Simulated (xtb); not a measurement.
trifluoroiodomethane (CF3I), singlet, from a rough starting geometry; GFN2-xTB in xtb 6.7.1.

Input for xtb:
```
$ xtb mol.xyz --gfn 2 --opt vtight --json

# file mol.xyz
5

F     -0.63164843     1.21211697    -0.21857456
C     -0.13627539    -0.06575925     0.00249638
F     -0.64729252    -0.45749335     1.15158427
F     -0.59545093    -0.80369261    -1.01379260
I      2.00043674     0.04345909     0.04730025
```

Predict the main parts of the log of this xtb run.


```
   ID    Z sym.   atoms
    1    9 F      1, 3, 4
    2    6 C      2
    3   53 I      5

           -------------------------------------------------
          |                Calculation Setup                |
           -------------------------------------------------

           -------------------------------------------------
          |                 G F N 2 - x T B                 |
           -------------------------------------------------

          ...................................................
          :                      SETUP                      :
          :.................................................:
          :  # basis functions                  26          :
          :  # atomic orbitals                  25          :
          :  # shells                           11          :
          :  # electrons                        32          :
          :  max. iterations                   250          :
          :  Hamiltonian                  GFN2-xTB          :
          :  restarted?                      false          :
          :  GBSA solvation                  false          :
          :  PC potential                    false          :
          :  electronic temp.          300.0000000     K    :
          :  accuracy                    1.0000000          :
          :  -> integral cutoff          0.2500000E+02      :
          :  -> integral neglect         0.1000000E-07      :
          :  -> SCF convergence          0.1000000E-05 Eh   :
          :  -> wf. convergence          0.1000000E-03 e    :
          :  Broyden damping             0.4000000          :
          :  net charge                          0          :
          :  unpaired electrons                  0          :
          ...................................................

 iter      E             dE          RMSdq      gap      omega  full diag
   1    -20.0310850 -0.200311E+02  0.900E+00    6.13       0.0  T
   2    -20.1454805 -0.114395E+00  0.133E+01    4.43       1.0  T
   3    -20.1396977  0.578273E-02  0.141E+01    4.41       1.0  T
   4    -20.1741399 -0.344422E-01  0.773E-01    4.51       1.0  T
   5    -20.1741617 -0.218024E-04  0.587E-01    4.52       1.0  T
   6    -20.1742305 -0.688279E-04  0.170E-01    4.50       1.0  T
   7    -20.1742381 -0.752887E-05  0.456E-02    4.50       1.0  T
   8    -20.1742389 -0.871118E-06  0.869E-03    4.50       5.1  T
   9    -20.1742390 -0.107574E-06  0.472E-03    4.50       9.5  T
  10    -20.1742390 -0.927237E-09  0.107E-03    4.50      41.9  T
  11    -20.1742390 -0.316010E-09  0.386E-04    4.50     115.7  T
  12    -20.1742390 -0.300311E-10  0.245E-04    4.50     182.5  T

   *** convergence criteria satisfied after 12 iterations ***

         :::::::::::::::::::::::::::::::::::::::::::::::::::::
         ::                     SUMMARY                     ::
         :::::::::::::::::::::::::::::::::::::::::::::::::::::
         :: total energy             -20.136413998335 Eh    ::
         :: gradient norm              0.051777060718 Eh/a0 ::
         :: HOMO-LUMO gap              4.498249151687 eV    ::
         ::.................................................::
         :: SCC energy               -20.174238816975 Eh    ::
         :: -> isotropic ES            0.040103190081 Eh    ::
         :: -> anisotropic ES          0.004437068627 Eh    ::
         :: -> anisotropic XC         -0.017723679016 Eh    ::
         :: -> dispersion             -0.002810478146 Eh    ::
         :: repulsion energy           0.037824818640 Eh    ::
         :: add. restraining           0.000000000000 Eh    ::
         :: total charge               0.000000000000 e     ::
         :::::::::::::::::::::::::::::::::::::::::::::::::::::

      -----------------------------------------------------------
     |                   =====================                   |
     |                        A N C O P T                        |
     |                   =====================                   |
     |               Approximate Normal Coordinate               |
     |                Rational Function Optimizer                |
      -----------------------------------------------------------
      -----------------------------------------------------------
     |                   =====================                   |
     |                        A N C O P T                        |
     |                   =====================                   |
     |               Approximate Normal Coordinate               |
     |                Rational Function Optimizer                |
      -----------------------------------------------------------

          ...................................................
          :                      SETUP                      :
          :.................................................:
          :   optimization level         verytight          :
          :   max. optcycles                   200          :
          :   ANC micro-cycles                  20          :
          :   degrees of freedom                 9          :
          :.................................................:
          :   RF solver                   davidson          :
          :   write xtbopt.log                true          :
          :   linear?                        false          :
          :   energy convergence         0.1000000E-06 Eh   :
          :   grad. convergence          0.2000000E-03 Eh/α :
          :   maxmium RF displ.          1.0000000          :
          :   Hlow (freq-cutoff)         0.1000000E-01      :
          :   Hmax (freq-cutoff)         5.0000000          :
          :   S6 in model hess.         20.0000000          :
          ...................................................

generating ANC from exact Hessian ...
Using Lindh-Hessian (1995)
 Shifting diagonal of input Hessian by    0.0000000000000000
 Lowest  eigenvalues of input Hessian
[...]
 * total energy  :   -20.1364140 Eh     change       -0.4216005E-10 Eh
 * total energy  :   -20.1374365 Eh     change       -0.1022520E-02 Eh
 * total energy  :   -20.1394193 Eh     change       -0.1982822E-02 Eh
 * total energy  :   -20.1395967 Eh     change       -0.1773866E-03 Eh
 * total energy  :   -20.1396439 Eh     change       -0.4716624E-04 Eh
 * total energy  :   -20.1396477 Eh     change       -0.3770462E-05 Eh
 * total energy  :   -20.1396475 Eh     change        0.2070931E-06 Eh
 * total energy  :   -20.1396528 Eh     change       -0.5368786E-05 Eh
 * total energy  :   -20.1396530 Eh     change       -0.2091113E-06 Eh
 * total energy  :   -20.1396531 Eh     change       -0.1102117E-06 Eh
 * total energy  :   -20.1396531 Eh     change       -0.2536638E-09 Eh
   *** GEOMETRY OPTIMIZATION CONVERGED AFTER 11 ITERATIONS ***
[...]
          :  -> wf. convergence          0.1000000E-03 e    :
          :  Broyden damping             0.4000000          :
          :  net charge                          0          :
          :  unpaired electrons                  0          :
          ...................................................

 iter      E             dE          RMSdq      gap      omega  full diag
   1    -20.1834558 -0.201835E+02  0.599E-05    4.47       0.0  T
   2    -20.1834558 -0.525802E-12  0.460E-05    4.47     971.3  T
   3    -20.1834558 -0.351719E-12  0.293E-05    4.47    1524.0  T

   *** convergence criteria satisfied after 3 iterations ***

         :::::::::::::::::::::::::::::::::::::::::::::::::::::
         ::                     SUMMARY                     ::
         :::::::::::::::::::::::::::::::::::::::::::::::::::::
         :: total energy             -20.139653145207 Eh    ::
         :: gradient norm              0.000006195810 Eh/a0 ::
         :: HOMO-LUMO gap              4.471263037301 eV    ::
         ::.................................................::
         :: SCC energy               -20.183455564301 Eh    ::
         :: -> isotropic ES            0.039380075661 Eh    ::
         :: -> anisotropic ES          0.005059176227 Eh    ::
         :: -> anisotropic XC         -0.019499669265 Eh    ::
         :: -> dispersion             -0.002808880848 Eh    ::
         :: repulsion energy           0.043802419094 Eh    ::
         :: add. restraining           0.000000000000 Eh    ::
         :: total charge              -0.000000000000 e     ::
         :::::::::::::::::::::::::::::::::::::::::::::::::::::

           -------------------------------------------------
          |                Property Printout                |
           -------------------------------------------------

    * Orbital Energies and Occupations

         #    Occupation            Energy/Eh            Energy/eV
      -------------------------------------------------------------
         1        2.0000           -0.9288533             -25.2754
       ...           ...                  ...                  ...
         4        2.0000           -0.7990371             -21.7429
         5        2.0000           -0.7050608             -19.1857
         6        2.0000           -0.6671951             -18.1553
         7        2.0000           -0.6671947             -18.1553
         8        2.0000           -0.6612769             -17.9943
         9        2.0000           -0.5923047             -16.1174
        10        2.0000           -0.5923043             -16.1174
        11        2.0000           -0.5789313             -15.7535
        12        2.0000           -0.5789051             -15.7528
        13        2.0000           -0.5789046             -15.7528
        14        2.0000           -0.5270014             -14.3404
        15        2.0000           -0.4682060             -12.7405
        16        2.0000           -0.4682060             -12.7405 (HOMO)
        17                         -0.3038901              -8.2693 (LUMO)
        18                         -0.0518023              -1.4096
        19                         -0.0518009              -1.4096
        20                         -0.0301827              -0.8213
        21                         -0.0301819              -0.8213
        22                          0.0975661               2.6549
        23                          0.0993567               2.7036
        24                          0.0993668               2.7039
        25                          0.3025022               8.2315
      -------------------------------------------------------------
                  HL-Gap            0.1643159 Eh            4.4713 eV
             Fermi-level           -0.3860480 Eh          -10.5049 eV

     #   Z          covCN         q      C6AA      α(0)
     1   9 F        0.891    -0.165    10.873     3.896
     2   6 C        3.308     0.506    17.385     6.661
     3   9 F        0.891    -0.165    10.873     3.896
     4   9 F        0.891    -0.165    10.873     3.896
     5  53 I        1.254    -0.012   372.782    33.330

 Mol. C6AA /au·bohr⁶  :       1087.921854
 Mol. C8AA /au·bohr⁸  :      60718.078734
 Mol. α(0) /au        :         51.678814

Wiberg/Mayer (AO) data.
largest (>0.10) Wiberg bond orders for each atom

 ---------------------------------------------------------------------------
     #   Z sym  total        # sym  WBO       # sym  WBO       # sym  WBO
 ---------------------------------------------------------------------------
     1   9 F    1.141 --     2 C    0.991
     2   6 C    3.846 --     3 F    0.991     1 F    0.991     4 F    0.991
                             5 I    0.873
     3   9 F    1.141 --     2 C    0.991
     4   9 F    1.141 --     2 C    0.991
     5  53 I    1.053 --     2 C    0.873
 ---------------------------------------------------------------------------

Topologies differ in total number of bonds
Writing topology from bond orders to xtbtopo.mol

molecular dipole:
                 x           y           z       tot (Debye)
 q only:        0.387       0.008       0.010
   full:       -0.328      -0.007      -0.009       0.835
molecular quadrupole (traceless):
                xx          xy          yy          xz          yz          zz
 q only:        0.552       0.001      -0.276       0.015      -0.000      -0.276
  q+dip:       -4.791      -0.130       2.397      -0.182      -0.003       2.394
   full:       -3.108      -0.080       1.555      -0.116      -0.002       1.553

optimized geometry written to: xtbopt.xyz

           -------------------------------------------------
          | TOTAL ENERGY              -20.139653145207 Eh   |
          | GRADIENT NORM               0.000006195810 Eh/α |
          | HOMO-LUMO GAP               4.471263037301 eV   |
           -------------------------------------------------

normal termination of xtb
```
